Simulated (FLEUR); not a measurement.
# Converging the basis cutoff: Si (R-3m, 2 atoms in the cell)

```
CELL_PARAMETERS angstrom
      0.00000     2.70735     2.70735
      2.70735     0.00000     2.70735
      2.70735     2.70735     0.00000
ATOMIC_POSITIONS crystal
  Si 0.00533 0.00533 0.00533
  Si 0.25000 0.25000 0.25000
```

Method: PBEsol, all-electron FLAPW (FLEUR), scalar-relativistic valence in FLEUR.

Base settings: Kmax = 4 1/bohr; GmaxXC = 14 1/bohr; xcFunctional = PBEs; jspins = 1; l_soc = F; mode = hist; fermiSmearingEnergy = 0.00036749 Htr; mesh (inpgen div1-3) = 3 3 3; inpgen gamma flag = false; Gmax = 14 1/bohr.

Moved along: Gmax, GmaxXC.

The second cell is the first with its lattice scaled by 0.98.

The mesh stays at the base's, so the ladder's end is converged at best in this setting alone.

Only quantities that move along the ladder and can be compared are tabulated; the gap is left out on so coarse a mesh.

The starting cell has typed, rounded lattice constants, without a prior relaxation at this level. Its lattice was rescaled by up to half a per cent. One atom was moved a little off its site on purpose. Values depend on the basis (sphere radii, cutoffs, local orbitals), which need not be converged.

```tsv
Kmax	free energy less the last step's (meV/atom)	energy of the compressed cell less the first (meV/atom)	largest difference of a force vector from the last step's (eV/Å)
2.37 1/bohr	185.49	56.31	0.019
2.53 1/bohr	106.97	44.04	0.015
2.68 1/bohr	50.15	62.88	0.011
2.83 1/bohr	30.17	45.93	0.009
2.97 1/bohr	15.41	49.04	0.005
3.1 1/bohr	7.46	48.27	0.002
3.35 1/bohr	2.86	48.23	0.000
3.58 1/bohr	1.41	47.98	0.000
3.79 1/bohr	0.64	47.92	0.000
4 1/bohr	0.26	47.93	0.000
4.2 1/bohr	0.10	47.94	0.000
4.38 1/bohr	0.07	47.92	0.000
4.65 1/bohr	0.03	47.92	0.000
4.9 1/bohr	0.01	47.92	0.000
5.29 1/bohr	0.00	47.92	0.000
```

Coarsest Kmax that holds the forces within 0.01 eV/Å of the last step, with all finer ones: 2.83 1/bohr; the step before is off by 0.011 eV/Å.

Coarsest Kmax that holds the free energy within 5 meV/atom of the last step, with all finer ones: 3.35 1/bohr; the step before is off by 7.5 meV/atom.

Coarsest Kmax that holds the energy of the compressed cell less the first within 1 meV/atom of the last step, with all finer ones: 3.1 1/bohr; the step before is off by 1.1 meV/atom.

The energy difference between the two cells stays within 1 meV/atom of the last step's from 3.1 1/bohr on, the total only from 3.79 1/bohr on: much of the error is common to both cells and cancels.
